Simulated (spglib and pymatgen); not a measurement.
## Ti2SbP: one structure

The cell below is in an arbitrary setting: basis, origin, orientation and order of atoms are not standard.

```yaml
crystal:
  lattice:
    - [-1.25063, 8.98065, 9.46546]
    - [-5.41392, 10.79305, 5.10005]
    - [1.99866, -10.69243, -6.34534]
  atoms:
    - { symbol: P, position: [0.97588, 0.19940, 0.27733] }
    - { symbol: P, position: [0.97588, 0.19940, 0.77733] }
    - { symbol: Sb, position: [0.64255, 0.53273, 0.52733] }
    - { symbol: Sb, position: [0.30922, 0.86607, 0.02733] }
    - { symbol: Ti, position: [0.64255, 0.53273, 0.87793] }
    - { symbol: Ti, position: [0.30922, 0.86607, 0.37793] }
    - { symbol: Ti, position: [0.30922, 0.86607, 0.67673] }
    - { symbol: Ti, position: [0.64255, 0.53273, 0.17673] }
```

Task: Determine the space group and list the independent atoms.

Result: Hexagonal, point group 6/mmm, Pearson symbol hP8; the primitive cell holds 8 atoms. Sites, in one of the equivalent choices of origin:

Space group P6₃/mmc (No. 194); a = b = 3.6366 Å, c = 12.5931 Å, α = β = 90.00°, γ = 120.00°

```
atom  site  symmetry       x       y       z
----  ----  --------  ------  ------  ------
Ti      4f       3m.  0.3333  0.6667  0.1006
Sb      2d      -6m2  0.6667  0.3333  0.2500
P       2a      -3m.  0.0000  0.0000  0.0000
```

Coordinates from mp-5244 of the Materials Project (computed, not measured). Worked out with spglib and pymatgen to 0.01 Å.
